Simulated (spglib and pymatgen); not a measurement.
Space group C2 (No. 5); a = 7.7450 Å, b = 10.9348 Å, c = 6.6940 Å, α = γ = 90.00°, β = 125.25°

| atom | site | symmetry | x | y | z |
|---|---|---|---|---|---|
| Na | 2a | 2 | 0.0000 | 0.5038 | 0.0000 |
| Na | 2b | 2 | 0.5000 | 0.4753 | 0.5000 |
| Na | 4c | 1 | 0.2898 | 0.2665 | 0.0264 |
| Sr | 2b | 2 | 0.5000 | 0.0048 | 0.5000 |
| Si | 2a | 2 | 0.0000 | 0.0392 | 0.0000 |
| Si | 4c | 1 | 0.1962 | 0.2347 | 0.4646 |
| O | 4c | 1 | 0.1120 | 0.1345 | 0.2385 |
| O | 4c | 1 | 0.1950 | 0.9669 | 0.0291 |
| O | 4c | 1 | 0.2047 | 0.3703 | 0.3758 |
| O | 4c | 1 | 0.0959 | 0.6731 | 0.2996 |
| O | 2b | 2 | 0.5000 | 0.7369 | 0.5000 |

Task: List all atoms of the conventional cell.

Result: 34 atoms, in fractional coordinates:

| atom | x | y | z |
|---|---|---|---|
| Na | 0.0000 | 0.5038 | 0.0000 |
| Na | 0.5000 | 0.0038 | 0.0000 |
| Na | 0.0000 | 0.9753 | 0.5000 |
| Na | 0.5000 | 0.4753 | 0.5000 |
| Na | 0.2102 | 0.7665 | 0.9736 |
| Na | 0.2898 | 0.2665 | 0.0264 |
| Na | 0.7102 | 0.2665 | 0.9736 |
| Na | 0.7898 | 0.7665 | 0.0264 |
| Sr | 0.0000 | 0.5048 | 0.5000 |
| Sr | 0.5000 | 0.0048 | 0.5000 |
| Si | 0.0000 | 0.0392 | 0.0000 |
| Si | 0.5000 | 0.5392 | 0.0000 |
| Si | 0.1962 | 0.2347 | 0.4646 |
| Si | 0.3038 | 0.7347 | 0.5354 |
| Si | 0.6962 | 0.7347 | 0.4646 |
| Si | 0.8038 | 0.2347 | 0.5354 |
| O | 0.1120 | 0.1345 | 0.2385 |
| O | 0.3880 | 0.6345 | 0.7615 |
| O | 0.6120 | 0.6345 | 0.2385 |
| O | 0.8880 | 0.1345 | 0.7615 |
| O | 0.1950 | 0.9669 | 0.0291 |
| O | 0.3050 | 0.4669 | 0.9709 |
| O | 0.6950 | 0.4669 | 0.0291 |
| O | 0.8050 | 0.9669 | 0.9709 |
| O | 0.2047 | 0.3703 | 0.3758 |
| O | 0.2953 | 0.8703 | 0.6242 |
| O | 0.7047 | 0.8703 | 0.3758 |
| O | 0.7953 | 0.3703 | 0.6242 |
| O | 0.0959 | 0.6731 | 0.2996 |
| O | 0.4041 | 0.1731 | 0.7004 |
| O | 0.5959 | 0.1731 | 0.2996 |
| O | 0.9041 | 0.6731 | 0.7004 |
| O | 0.0000 | 0.2369 | 0.5000 |
| O | 0.5000 | 0.7369 | 0.5000 |

Structure: Materials Project mp-1105620, relaxed with DFT. Analysis: spglib and pymatgen, 0.01 Å.
